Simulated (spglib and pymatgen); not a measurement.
# MgGa2: a form to analyse

Space group P6₃/mmc (No. 194); a = b = 4.291 Å, c = 6.912 Å, α = β = 90.00°, γ = 120.00°

```
atom  site  symmetry       x       y       z
----  ----  --------  ------  ------  ------
Mg      2b      -6m2  0.0000  0.0000  0.2500
Ga      4f       3m.  0.3333  0.6667  0.0510
```

List the strongest reflections for Cu Kα radiation (λ = 1.54184 Å).

Simulated powder pattern, Cu Kα, λ = 1.54184 Å (kinematic, ideal powder, no thermal factors, no anomalous dispersion; the 30 strongest lines at most, above 1 %, up to 2θ = 90°):

```csv
2θ (°),I/Imax (%),hkl
23.95,34,(1 0 -1 0)
25.78,35,(0002)
27.25,35,(1 0 -1 1)
35.47,78,(1 0 -1 2)
42.12,100,(1 1 -2 0)
46.37,55,(1 0 -1 3)
49.03,4.9,(2 0 -2 0)
50.04,34,(1 1 -2 2)
50.89,6.1,(2 0 -2 1)
52.99,2.6,(0004)
56.21,20,(2 0 -2 2)
64.42,20,(2 0 -2 3)
66.58,3.8,(2 1 -3 0)
68.12,4.9,(2 1 -3 1)
69.89,6.3,(1 1 -2 4)
72.66,18,(2 1 -3 2)
73.02,20,(1 0 -1 5)
76.98,16,(3 0 -3 0)
80.00,21,(2 1 -3 3)
82.77,7.5,(3 0 -3 2)
88.06,12,(2 0 -2 5)
```

Coordinates from mp-30651 of the Materials Project (computed, not measured). Analysis: spglib and pymatgen, 0.01 Å.
